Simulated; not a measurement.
Unnamed-code run on TiAl (P4mm, 2 atoms in the cell): relaxation of the atoms.

Method of the run: PBE, PAW files (plane waves; the unnamed code).

The change in words: one atom moved by 0.15 angstrom; relax: default → atoms; relax.f_tol: default → 0.1 eV/Å. Reference geometry:
```xyz
2
Lattice="2.8441 0.0000 0.0000 0.0000 2.8441 0.0000 0.0000 0.0000 4.0903" Properties=species:S:1:pos:R:3 pbc="T T T"
Ti     0.0000     0.0000     0.0000
Al     1.4221     1.4221     2.0452
```

Reference input (self-consistent single point, DFT, PBE, plane waves, PAW files): basis.ecutwfc = 420 eV; kpoints.mp_grid.grid = 12 12 8; hamiltonian.xc = pbe; hamiltonian.pseudopotentials = {kind: paw} (the program's default PAW files); scf.occupations.method = gaussian; scf.occupations.width = 0.1 eV. This run's input differs from it in these lines:

```diff
@@ -7,3 +7,3 @@
   atoms:
-    - { symbol: Ti, position: [0.00000000, 0.00000000, 0.00000000] }
+    - { symbol: Ti, position: [0.00000000, 0.00000000, 0.03667200] }
     - { symbol: Al, position: [0.50000000, 0.50000000, 0.50000000] }
@@ -18,2 +18,4 @@
   occupations: { method: gaussian, width: 0.1 eV }
+relax:
+  f_tol: 0.1
 output:
```

The program printed (abridged):

```
   [... SCF lines of the steps left out ...]
relax step   1: F+E_penalty+E_count = -3037.92296749 eV  Δ(F+E_penalty+E_count) = +0.000e0 eV  max|allowed force component| = 8.270e-1 eV/Å  Δτ_max = 0.0000 Å  (6 SCF iters, dr2 threshold 1.00e-4 eV, accepted)
relax step   2: F+E_penalty+E_count = -3037.98015382 eV  Δ(F+E_penalty+E_count) = -5.719e-2 eV  max|allowed force component| = 2.200e-1 eV/Å  Δτ_max = 0.0951 Å  (6 SCF iters, dr2 threshold 4.27e-5 eV, accepted)
relax step   3: F+E_penalty+E_count = -3037.98458541 eV  Δ(F+E_penalty+E_count) = -4.432e-3 eV  max|allowed force component| = 1.528e-3 eV/Å  Δτ_max = 0.0200 Å  (6 SCF iters, accepted)
the relaxation is at rest under the 8 symmetry operations that the run kept from its start: a minimum is not shown …
Free energy (F): -3037.984585 eV
Internal energy: -3037.976631 eV  (E = F + TS)
E sigma→0 (E₀):  -3037.980608 eV
Entropy (-TS):   -0.007954 eV (-3.977 meV/atom)
Fermi energy:    10.660291 eV
--- Forces (eV/Å), atoms counted from 1 ---
  atom   1  Ti     0.00000000     0.00000000     0.00152460
  atom   2  Al     0.00000000     0.00000000    -0.00153197
--- Stress (GPa, compression-positive) ---
       -2.085609       0.000000      -0.000000
        0.000000      -2.085609       0.000000
       -0.000000       0.000000      -2.109178
  P = ⅓ Tr σ = -2.0935 GPa (-20.935 kbar)
  The stress holds the Pulay correction. Without it, at fixed plane waves, as pw.x and ABINIT print it: P = -2.1356 GPa
--- Relaxed structure (3 steps of the walk, 3 accepted, 0 SCFs on fresh bases) ---
  F+E_penalty+E_count = -3037.98458541 eV   max|allowed force component| = 1.528e-3 eV/Å
  atoms:
    - { symbol: Ti, position: [-1.1311722284048022e-86, 0.0, 0.018301672029620214] }
    - { symbol: Al, position: [0.5, 0.5, 0.5183703279703799] }
```

The run converged.  The full log also holds: “iter 5 did not close the SCF: its close was put off for the readings that it lacked (scf_convergence_deferred on its scf_iter line)”. The full log also holds: “iter 5 did not close the SCF: its close was put off for the readings that it lacked (scf_convergence_deferred on its scf_iter line)”.

Summary of the result:
| Property | Value |
|---|---|
| Free energy E − TS (on the zero of these files) | -3037.9846 eV |
| Fermi level (on the code's own zero) | 10.66 eV |
| Pressure | -2.09 GPa |
| Largest force (vector length) | 0.002 eV/Å |
| Relaxation steps | 3 |

The starting cell has typed, rounded lattice constants, without a prior relaxation at this level. Its lattice was rescaled by up to half a per cent. For this run, on top of that: one atom moved by 0.15 angstrom. Spin polarisation is off. The relaxation keeps the symmetry of its start, so its end need not be a minimum. The unnamed code's pressure includes its estimate of the finite-basis (Pulay) stress.

Keys are those of the unnamed code.
